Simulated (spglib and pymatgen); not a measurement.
Film: TiSb, P6₃/mmc (No. 194), a = b = 4.0630 Å, c = 6.1705 Å, α = β = 90.00°, γ = 120.00°.

Substrate: Al2O3, R-3c, hexagonal axes (No. 167), a = b = 4.8050 Å, c = 13.1162 Å, α = β = 90.00°, γ = 120.00°; face (001).

**Question.** Find a small coincidence cell for low-index faces of TiSb on Al2O3 (001), and its misfit.

**Answer.** One answer among several that fit: lattice matching after Zur and McGill, cells up to 250 Å², about 3 % in length and 1 % in angle, strain as put on the film; geometry alone, chemistry at the interface ignored.

```
film face  film meshes  substrate meshes  area (Å²)  side 1 (Å)  side 2 (Å)  angle (°)  strain 1 (%)  strain 2 (%)
---------  -----------  ----------------  ---------  ----------  ----------  ---------  ------------  ------------
(001)                4                 3       60.0        8.32        8.32       60.0          +2.4          +2.4
(100)                8                10      200.0        8.32       24.03       90.0          +2.4          -2.7
(110)                4                 9      180.0       14.42       14.42       60.0          +2.4          +1.5
(101)                4                 6      120.0        8.32       14.42       90.0          +2.4          +1.5
```

Al2O3: Coordinates from mp-1143 of the Materials Project (computed, not measured).

The structure is the DFT-relaxed one (GGA, GGA+U or r2SCAN) of Materials Project entry mp-2187. Worked out with spglib and pymatgen to 0.01 Å.
